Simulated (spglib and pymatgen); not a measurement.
A powder of CaFeF$_{6}$ is trigonal.

Simulated powder pattern, Mo Kα, λ = 0.71073 Å (kinematic, ideal powder, no thermal factors, no anomalous dispersion; the 18 strongest lines at most, above 1 %, up to 2θ = 45°):

| 2θ (°) | I/Imax (%) |
|---|---|
| 8.61 | 5.0 |
| 9.42 | 12 |
| 10.65 | 100 |
| 14.59 | 27 |
| 15.56 | 6.3 |
| 17.81 | 31 |
| 18.90 | 9.1 |
| 21.40 | 15 |
| 23.33 | 38 |
| 24.57 | 14 |
| 24.82 | 4.8 |
| 26.57 | 14 |
| 27.13 | 16 |
| 29.43 | 6.3 |
| 30.47 | 4.4 |
| 33.27 | 7.8 |
| 33.46 | 6.5 |
| 36.08 | 6.9 |

Q: What lattice and cell parameters give these lines?

A: Centring R, a = b = 5.249 Å, c = 14.200 Å, α = β = 90.00°, γ = 120.00°. Lines: 8.61° (0003), 9.42° (1 0 -1 1), 10.65° (0 1 -1 2), 14.59° (1 0 -1 4), 15.56° (1 1 -2 0), 17.81° (2 -1 -1 3)+(1 1 -2 3), 18.90° (2 0 -2 2), 21.40° (0 2 -2 4), 23.33° (2 -1 -1 6)+(1 1 -2 6), 24.57° (3 -2 -1 2)+(1 2 -3 2), 24.82° (0 1 -1 8), 26.57° (3 -1 -2 4)+(2 1 -3 4), 27.13° (3 0 -3 0), 29.43° (2 0 -2 8), 30.47° (1 1 -2 9)+(2 -1 -1 9), 33.27° (3 1 -4 2)+(4 -1 -3 2), 33.46° (1 2 -3 8)+(3 -2 -1 8), 36.08° (2 2 -4 6)+(4 -2 -2 6). The structure behind the pattern has space group R-3, hexagonal axes (No. 148); the lines alone need not fix it.

Coordinates from mp-1404740 of the Materials Project (computed, not measured). Analysis: spglib and pymatgen, 0.01 Å.
